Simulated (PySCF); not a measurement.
Gas-phase reaction: 2 WO2F2 + O2 ⇌ W2O6 + 2 F2

Computed with PySCF (xtb for GFN2) and rigid-rotor harmonic-oscillator thermochemistry at 1 bar. † marks an energy on the PBE0/def2-TZVP geometry and frequencies; other levels use their own. MP2 freezes the core. Open shells (unrestricted): O2 (multiplicity 3); the rest are closed-shell singlets. GFN2 has no spin-polarisation term. W: scalar-relativistic def2 core potential, no spin-orbit coupling. WO2F2, W2O6: computed as isolated molecules; such fragments, hydroxides, amides, oligomers or adducts are transient or little studied in the gas. MP2 isn't extrapolated to the basis-set limit. Warning, point group unlike the PBE0 one: WO2F2 (GFN2-xTB).

```
level              ΔH°(298 K), kJ
-----------------  --------------
BLYP/def2-TZVP†        (withheld)
GFN2-xTB               (withheld)
HF/def2-TZVP†                1017
M06-2X/def2-TZVP†      (withheld)
MP2/def2-SVP†                 880
PBE/def2-TZVP†                843
PBE0/def2-QZVP†               881
```

Task: Fill in the missing entries.

Result: 
- BLYP/def2-TZVP†, ΔH°(298 K), kJ: 857
- GFN2-xTB, ΔH°(298 K), kJ: 675
- M06-2X/def2-TZVP†, ΔH°(298 K), kJ: 863
